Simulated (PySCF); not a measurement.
Gas-phase reaction: 3 BH2F + BF → 2 BH3 + 2 BF2

Energies from PySCF, thermal terms from the rigid-rotor harmonic-oscillator model, ideal gas at 1 bar. † marks an energy on the PBE0/def2-TZVP geometry and frequencies; other levels use their own. MP2 freezes the core. 6-31G* has spherical d functions here. Open shells (unrestricted): BF2 (multiplicity 2); the rest are closed-shell singlets. B3LYP is the form with VWN-RPA correlation. BH2F: computed as isolated molecules; such fragments, hydroxides, amides, oligomers or adducts are transient or little studied in the gas. MP2 isn't extrapolated to the basis-set limit; its ΔH°(298 K) is 220.7 kJ in def2-SVP and 220.4 kJ in def2-TZVPP. The harmonic model lacks anharmonicity and excited electronic states, which grow with temperature; levels with a mode under 35 cm⁻¹ are left out.

```tsv
level	ΔE electronic, kJ	ΔH°(298 K), kJ	ΔS°(298 K), J/K	ΔG°(1600 K), kJ
B3LYP/6-31G*	235	224	2	215
B3LYP/def2-TZVP†	226	217	2	209
M06-2X/def2-TZVP†	219	210	2	202
MP2/def2-SVP†	230	221	2	213
MP2/def2-TZVPP†	229	220	2	212
PBE/def2-SVP	222	212	2	203
PBE/def2-TZVP†	212	203	2	195
PBE0/def2-QZVP†	208	198	2	190
PBE0/def2-SVP†	215	206	2	198
ωB97M-V/def2-TZVP†	259	250	2	242
ωB97X-V/def2-TZVP†	242	233	2	225
```
ΔH° is lowest at PBE0/def2-QZVP† and highest at ωB97M-V/def2-TZVP†. No reference value is set beside these.
